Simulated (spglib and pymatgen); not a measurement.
# SrLaTl(AsO4)2 structure problem

Consider the following.

```
CELL_PARAMETERS angstrom
      7.48540     0.00000     0.00000
     -3.74270     6.48255     0.00000
      0.00000     0.00000    13.80521
ATOMIC_POSITIONS crystal
  Sr 0.50350 0.99970 0.41490
  Sr 0.00030 0.50380 0.08157
  Sr 0.49620 0.49650 0.74823
  La 0.50040 0.00060 0.91780
  La 0.99940 0.49980 0.58447
  La 0.50020 0.49960 0.25113
  Tl 0.00270 0.01310 0.14060
  Tl 0.98690 0.98960 0.80727
  Tl 0.01040 0.99730 0.47393
  As 0.49000 0.00030 0.16350
  As 0.99970 0.48970 0.83017
  As 0.51030 0.51000 0.49683
  As 0.48880 0.00000 0.66990
  As 0.00000 0.48880 0.33657
  As 0.51120 0.51120 0.00323
  O  0.14040 0.69700 0.41160
  O  0.30300 0.44340 0.07827
  O  0.55660 0.85960 0.74493
  O  0.15240 0.69830 0.90280
  O  0.30170 0.45410 0.56947
  O  0.54590 0.84760 0.23613
  O  0.29250 0.87590 0.08040
  O  0.12410 0.41660 0.74707
  O  0.58340 0.70750 0.41373
  O  0.28650 0.86420 0.59020
  O  0.13580 0.42230 0.25687
  O  0.57770 0.71350 0.92353
  O  0.44290 0.30150 0.42230
  O  0.69850 0.14140 0.08897
  O  0.85860 0.55710 0.75563
  O  0.45920 0.30390 0.93030
  O  0.69610 0.15530 0.59697
  O  0.84470 0.54080 0.26363
  O  0.41900 0.13400 0.24200
  O  0.86600 0.28500 0.90867
  O  0.71500 0.58100 0.57533
  O  0.41600 0.12390 0.75350
  O  0.87610 0.29210 0.42017
  O  0.70790 0.58400 0.08683
```

Problem. What is the symmetry of this crystal? Give space group, standard cell and sites.

Solution. Trigonal, point group 3, Pearson symbol hP39; the primitive cell holds 39 atoms. Sites, in one of the equivalent choices of origin:

Space group P3₂ (No. 145); a = b = 7.485 Å, c = 13.805 Å, α = β = 90.00°, γ = 120.00°

| atom | site | symmetry | x | y | z |
|---|---|---|---|---|---|
| Sr | 3a | 1 | 0.0003 | 0.5038 | 0.0816 |
| La | 3a | 1 | 0.5002 | 0.4996 | 0.2511 |
| Tl | 3a | 1 | 0.0027 | 0.0131 | 0.1406 |
| As | 3a | 1 | 0.4900 | 0.0003 | 0.1635 |
| As | 3a | 1 | 0.5112 | 0.5112 | 0.0032 |
| O | 3a | 1 | 0.3030 | 0.4434 | 0.0783 |
| O | 3a | 1 | 0.3017 | 0.4541 | 0.5695 |
| O | 3a | 1 | 0.2925 | 0.8759 | 0.0804 |
| O | 3a | 1 | 0.1358 | 0.4223 | 0.2569 |
| O | 3a | 1 | 0.6985 | 0.1414 | 0.0890 |
| O | 3a | 1 | 0.6961 | 0.1553 | 0.5970 |
| O | 3a | 1 | 0.4190 | 0.1340 | 0.2420 |
| O | 3a | 1 | 0.4160 | 0.1239 | 0.7535 |

Coordinates from mp-685195 of the Materials Project (computed, not measured). Worked out with spglib and pymatgen to 0.01 Å.
